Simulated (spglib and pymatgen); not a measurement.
```cif
data_K8Nb12Se24
_chemical_formula_sum 'K8 Nb12 Se24'
_space_group_name_H-M_alt 'Amm2'
_space_group_IT_number 38
_space_group_name_Hall 'A 2 -2'
_cell_length_a 16.50179
_cell_length_b 10.68579
_cell_length_c 6.16962
_cell_angle_alpha 90.000
_cell_angle_beta 90.000
_cell_angle_gamma 90.000
loop_
_atom_site_label
_atom_site_type_symbol
_atom_site_symmetry_multiplicity
_atom_site_Wyckoff_symbol
_atom_site_fract_x
_atom_site_fract_y
_atom_site_fract_z
_atom_site_occupancy
K1 K 4 e 0.50000 0.33350 0.33370 1
K2 K 4 d 0.00000 0.33320 0.00010 1
Nb1 Nb 8 f 0.25000 0.33280 0.00050 1
Nb2 Nb 4 c 0.25070 0.00000 0.99890 1
Se1 Se 8 f 0.15100 0.16520 0.16570 1
Se2 Se 4 c 0.15090 0.00000 0.66860 1
Se3 Se 8 f 0.34940 0.16580 0.16800 1
Se4 Se 4 c 0.34940 0.00000 0.66360 1
```

Task: Do the factor-group analysis of the Γ-point phonons.

Result: Point group mm2, 22 atoms in the primitive cell, 66 modes. Γ = 19A1 + 14A2 + 17B1 + 16B2. Acoustic: A1 + B1 + B2. IR active: 18A1 + 16B1 + 15B2. Raman active: 18A1 + 14A2 + 16B1 + 15B2. Silent: none. (Labels as in phonopy's character tables, standard setting.)

The structure is the DFT-relaxed one (GGA, GGA+U or r2SCAN) of Materials Project entry mp-1224047. (spglib and pymatgen; tolerance 0.01 Å.)
